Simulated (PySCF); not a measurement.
Gas-phase reaction: SiH4 + 2 CH3 = (CH3)2Si + 2 H2

Energies from PySCF, thermal terms from the rigid-rotor harmonic-oscillator model, ideal gas at 1 bar. † marks an energy on the PBE0/def2-TZVP geometry and frequencies. MP2 and CCSD(T) freeze the core. Open shells (unrestricted): CH3 (multiplicity 2); the rest are closed-shell singlets. (CH3)2Si: computed as isolated molecules; such fragments, hydroxides, amides, oligomers or adducts are transient or little studied in the gas. MP2 isn't extrapolated to the basis-set limit. CCSD(T) isn't extrapolated to the basis-set limit.

MP2/def2-SVP† gives ΔH°(298 K) = -153 kJ.

### Question
What do PBE0/def2-SVP†, ωB97X-V/def2-TZVP†, CCSD(T)/def2-SVP† give?

### Answer
PBE0/def2-SVP†: -149 kJ; ωB97X-V/def2-TZVP†: -164 kJ; CCSD(T)/def2-SVP†: -143 kJ. For scale, ΔH°(298 K) is -153 kJ at this level, -183 kJ at ωB97M-V/def2-TZVP†, and runs from -236 to 1 kJ over the 20 levels computed.
